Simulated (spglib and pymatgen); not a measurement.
**NaH2(SO2)2 in C2**

```cif
data_H8Na4O16S8
_chemical_formula_sum 'Na4 H8 S8 O16'
_space_group_name_H-M_alt 'C2'
_space_group_IT_number 5
_space_group_name_Hall 'C 2y'
_cell_length_a 15.08662
_cell_length_b 6.48864
_cell_length_c 5.47208
_cell_angle_alpha 90.000
_cell_angle_beta 105.501
_cell_angle_gamma 90.000
loop_
_atom_site_label
_atom_site_type_symbol
_atom_site_symmetry_multiplicity
_atom_site_Wyckoff_symbol
_atom_site_fract_x
_atom_site_fract_y
_atom_site_fract_z
_atom_site_occupancy
Na1 Na 4 c 0.26940 0.41910 0.01780 1
H1 H 4 c 0.40890 0.07150 0.24120 1
H2 H 4 c 0.10360 0.58070 0.05360 1
S1 S 4 c 0.02410 0.00140 0.34550 1
S2 S 4 c 0.13410 0.23070 0.41790 1
O1 O 4 c 0.09160 0.43620 0.38590 1
O2 O 4 c 0.17910 0.17960 0.21860 1
O3 O 4 c 0.19140 0.19170 0.67620 1
O4 O 4 c 0.37070 0.12960 0.08290 1
```

**Question.** Do the factor-group analysis of the Γ-point phonons.

**Answer.** Point group 2, 18 atoms in the primitive cell, 54 modes. Γ = 27A + 27B. Acoustic: A + 2B. IR active: 26A + 25B. Raman active: 26A + 25B. Silent: none. (Labels as in phonopy's character tables, standard setting.)

Coordinates from mp-1190311 of the Materials Project (computed, not measured). (spglib and pymatgen; tolerance 0.01 Å.)
